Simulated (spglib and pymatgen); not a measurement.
```cif
data_Co4Na12O8
_chemical_formula_sum 'Na12 Co4 O8'
_space_group_name_H-M_alt 'P42/mnm'
_space_group_IT_number 136
_space_group_name_Hall '-P 4n 2n'
_cell_length_a 9.44720
_cell_length_b 9.44720
_cell_length_c 4.67912
_cell_angle_alpha 90.000
_cell_angle_beta 90.000
_cell_angle_gamma 90.000
loop_
_atom_site_label
_atom_site_type_symbol
_atom_site_symmetry_multiplicity
_atom_site_Wyckoff_symbol
_atom_site_fract_x
_atom_site_fract_y
_atom_site_fract_z
_atom_site_occupancy
Na1 Na 4 f 0.35865 0.35865 0.00000 1
Na2 Na 8 i 0.02620 0.34160 0.00000 1
Co1 Co 4 g 0.17690 0.17690 0.50000 1
O1 O 8 i 0.19520 0.54020 0.00000 1
```

Problem. Decompose the zone-centre vibrations into irreducible representations and say which are IR or Raman active.

Solution. Point group 4/mmm, 24 atoms in the primitive cell, 72 modes. Γ = 6A1g + 6A2g + 6B1g + 6B2g + 6Eg + 2A1u + 4A2u + 4B1u + 2B2u + 12Eu. Acoustic: A2u + Eu. IR active: 3A2u + 11Eu. Raman active: 6A1g + 6B1g + 6B2g + 6Eg. Silent: 6A2g + 2A1u + 4B1u + 2B2u. (Labels as in phonopy's character tables, standard setting.)

The structure is the DFT-relaxed one (GGA, GGA+U or r2SCAN) of Materials Project entry mp-28824. By spglib and pymatgen, symprec 0.01 Å.
